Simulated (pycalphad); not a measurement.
An equivalent pycalphad script:

```python
from pycalphad import Database, equilibrium, calculate, variables as v
import numpy as np
db = Database('COST507.tdb')
comps = ['W', 'TI', 'VA']
phases = ['BCC_A2', 'HCP_A3', 'LIQUID']
eq = equilibrium(db, comps, phases, {v.X('TI'): 0.0132, v.T: np.arange(3850, 499, -75), v.P: 101325, v.N: 1}, output=['HM', 'SM'])
```

All values are pycalphad results on the COST 507 light-alloy database (1999) (1 atm), not direct measurements. No gas phase is included, though pure Ti would boil below 3577 °C. The data set is of 1999 and partly superseded. Amounts are mole fractions of atoms. Kinetics are ignored, which matters at the lower temperatures.

Results at three of the temperatures:

```
T = 3700.00 K, P = 101325 Pa, N = 1 mol of atoms
G = -286100 J/mol, H = 169551 J/mol, S = 123.15 J/(mol K)  (SER reference)
chemical potentials (J/mol): W -284265, Ti -423289
phase             fraction       x(W)      x(Ti)
LIQUID              1.0000     0.9868     0.0132
```

```
T = 3475.00 K, P = 101325 Pa, N = 1 mol of atoms
G = -261378 J/mol, H = 105605 J/mol, S = 105.61 J/(mol K)  (SER reference)
chemical potentials (J/mol): W -260153, Ti -352952
phase             fraction       x(W)      x(Ti)
BCC_A2              1.0000     0.9868     0.0132
```

```
T = 2425.00 K, P = 101325 Pa, N = 1 mol of atoms
G = -158234 J/mol, H = 61943 J/mol, S = 90.79 J/(mol K)  (SER reference)
chemical potentials (J/mol): W -157422, Ti -218884
phase             fraction       x(W)      x(Ti)
BCC_A2              1.0000     0.9868     0.0132
```

Changes of the phase set, refined by bisection:

```
T (°C)     phases above     phases below
------  ---------------  ---------------
3401.2           LIQUID  BCC_A2 + LIQUID
3346.2  BCC_A2 + LIQUID           BCC_A2
```

BCC_A2 is bcc.
